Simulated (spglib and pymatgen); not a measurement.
```
Ta3Co5B2
1.0
    8.39775     0.00000     0.00000
    0.00000     8.39775     0.00000
    0.00000     0.00000     3.24808
Ta Co B
6 10 4
Direct
  0.50000   0.50000   0.00000
  0.00000   0.00000   0.00000
  0.82488   0.32488   0.00000
  0.17512   0.67512   0.00000
  0.67512   0.82488   0.00000
  0.32488   0.17512   0.00000
  0.50000   0.00000   0.50000
  0.00000   0.50000   0.50000
  0.72039   0.56959   0.50000
  0.27961   0.43041   0.50000
  0.43041   0.72039   0.50000
  0.56959   0.27961   0.50000
  0.22039   0.93041   0.50000
  0.77961   0.06959   0.50000
  0.93041   0.77961   0.50000
  0.06959   0.22039   0.50000
  0.61812   0.11812   0.00000
  0.38188   0.88188   0.00000
  0.88188   0.61812   0.00000
  0.11812   0.38188   0.00000
```

Task: Give the reciprocal lattice vectors (with 2π) and the volume of the Brillouin zone.

Result: rows in 1/Å:
```
0.7482  0.0000  0.0000
0.0000  0.7482  0.0000
0.0000  0.0000  1.9344
```

Zone volume 1.083 Å⁻³.

Task: Reduce the Γ-centred 4×4×10 Monkhorst–Pack mesh by symmetry and time reversal: how many points are left?

Result: 36 of 160.

The structure is the DFT-relaxed one (GGA, GGA+U or r2SCAN) of Materials Project entry mp-1189575. (spglib and pymatgen; tolerance 0.01 Å.)
